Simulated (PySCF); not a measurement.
Zn(SMe)(SiH3) (CH6SSiZn), SMILES C[S][Zn][SiH3].

Geometry optimised at ωB97X-D3(BJ)/def2-SVP. The structure was generated by enumeration; whether it is a known compound was not checked. One conformer was computed; it need not be the lowest.

Calculation: PySCF with ωB97X-D3(BJ)/def2-SVP.

Frequencies are harmonic and unscaled.

A small imaginary wavenumber (i) marks a very flat motion, where grid noise or a shallow saddle decides the sign.

```csv
mode,ν (cm⁻¹),IR (km/mol),moving atoms (share of kinetic energy)
1,3i,0.2,H 91 %
2,63,4.2,"Zn 30 %, C 25 %, Si 24 %, H 19 %"
3,82,6.1,"H 38 %, Zn 33 %, S 15 %, Si 14 %"
4,113,4.3,"H 70 %, Zn 14 %, S 14 %"
5,162,3.2,"C 34 %, Zn 25 %, S 20 %, H 17 %"
6,305,2.6,"Si 57 %, S 33 %"
7,438,55.1,"Zn 46 %, S 40 %, Si 10 %"
8,458,5.8,"H 85 %, Si 10 %"
9,462,5.0,"H 87 %, Si 11 %"
10,744,5.4,"C 58 %, S 31 %, H 10 %"
11,890,294.9,"H 91 %, Si 9 %"
12,953,38.8,H 98 %
13,954,39.7,H 98 %
14,967,4.5,"H 84 %, C 14 %"
15,980,5.8,"H 82 %, C 15 %"
16,1359,13.6,"H 86 %, C 14 %"
17,1470,7.8,H 95 %
18,1475,8.6,H 95 %
19,2226,92.3,H 99 %
20,2230,113.1,H 96 %
21,2232,111.7,H 96 %
22,3074,31.4,H 97 %
23,3176,9.6,"H 90 %, C 10 %"
24,3184,2.4,"H 90 %, C 10 %"
```
